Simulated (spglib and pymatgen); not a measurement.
Simulated powder pattern, Fe Kα, λ = 1.93735 Å (kinematic, ideal powder, no thermal factors, no anomalous dispersion; the 14 strongest lines at most, above 1 %, up to 2θ = 90°):

```json
[
 {"2θ (°)": "16.83", "I/Imax (%)": "100"},
 {"2θ (°)": "18.70", "I/Imax (%)": "35"},
 {"2θ (°)": "18.89", "I/Imax (%)": "36"},
 {"2θ (°)": "23.67", "I/Imax (%)": "65"},
 {"2θ (°)": "24.05", "I/Imax (%)": "50"},
 {"2θ (°)": "24.51", "I/Imax (%)": "34"},
 {"2θ (°)": "31.85", "I/Imax (%)": "92"},
 {"2θ (°)": "32.42", "I/Imax (%)": "41"},
 {"2θ (°)": "34.62", "I/Imax (%)": "45"},
 {"2θ (°)": "37.27", "I/Imax (%)": "44"},
 {"2θ (°)": "41.68", "I/Imax (%)": "34"},
 {"2θ (°)": "45.11", "I/Imax (%)": "69"},
 {"2θ (°)": "45.46", "I/Imax (%)": "47"},
 {"2θ (°)": "45.78", "I/Imax (%)": "37"}
]
```

Problem. Which structure gives this pattern?
A) Cs3ZnCl5, I4/mcm (No. 140), a = b = 9.2634 Å, c = 14.5037 Å, α = β = γ = 90.00°
B) K3Zn2Cl7, P-1 (No. 2), a = 7.0630 Å, b = 10.9387 Å, c = 11.0439 Å, α = 118.52°, β = 107.53°, γ = 90.61°
C) K6ZnSe4, P6₃mc (No. 186), a = b = 10.1934 Å, c = 7.9039 Å, α = β = 90.00°, γ = 120.00°
D) K2ZnCl4, Pnma (No. 62), a = 8.8878 Å, b = 7.1194 Å, c = 12.6646 Å, α = β = γ = 90.00°

Solution. B, K3Zn2Cl7, P-1 (No. 2), a = 7.0630 Å, b = 10.9387 Å, c = 11.0439 Å, α = 118.52°, β = 107.53°, γ = 90.61°

Other candidates: K6ZnSe4, DFT-relaxed, Materials Project mp-1147626; Cs3ZnCl5, DFT-relaxed, Materials Project mp-570262; K2ZnCl4, DFT-relaxed, Materials Project mp-653454.

Structure: Materials Project mp-1190451, relaxed with DFT. (spglib and pymatgen; tolerance 0.01 Å.)
